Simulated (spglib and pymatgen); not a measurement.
Simulated powder pattern, Co Kα, λ = 1.79026 Å (kinematic, ideal powder, no thermal factors, no anomalous dispersion; the 14 strongest lines at most, above 1 %, up to 2θ = 90°):

| 2θ (°) | I/Imax (%) |
|---|---|
| 12.63 | 54 |
| 25.43 | 18 |
| 32.77 | 17 |
| 35.25 | 100 |
| 38.55 | 20 |
| 41.93 | 46 |
| 51.47 | 20 |
| 58.50 | 27 |
| 63.04 | 24 |
| 64.81 | 9.4 |
| 70.17 | 15 |
| 72.27 | 20 |
| 74.54 | 9.6 |
| 76.38 | 8.8 |

To which candidate does the pattern belong?
A. Tm2C(NO)2, P-3m1 (No. 164), a = b = 3.6641 Å, c = 8.1348 Å, α = β = 90.00°, γ = 120.00°
B. Ce2C(NO)2, P-3m1 (No. 164), a = b = 3.9174 Å, c = 8.3612 Å, α = β = 90.00°, γ = 120.00°
C. Dy2C(NO)2, P-3m1 (No. 164), a = b = 3.7369 Å, c = 8.2014 Å, α = β = 90.00°, γ = 120.00°
D. Y2C(NO)2, P6₃/mmc (No. 194), a = b = 3.6981 Å, c = 16.3378 Å, α = β = 90.00°, γ = 120.00°

A, Tm2C(NO)2, P-3m1 (No. 164), a = b = 3.6641 Å, c = 8.1348 Å, α = β = 90.00°, γ = 120.00°

Other candidates: Y2C(NO)2, DFT-relaxed, Materials Project mp-558658; Ce2C(NO)2, DFT-relaxed, Materials Project mp-1025352; Dy2C(NO)2, DFT-relaxed, Materials Project mp-13038.

Structure: Materials Project mp-13039, relaxed with DFT. By spglib and pymatgen, symprec 0.01 Å.
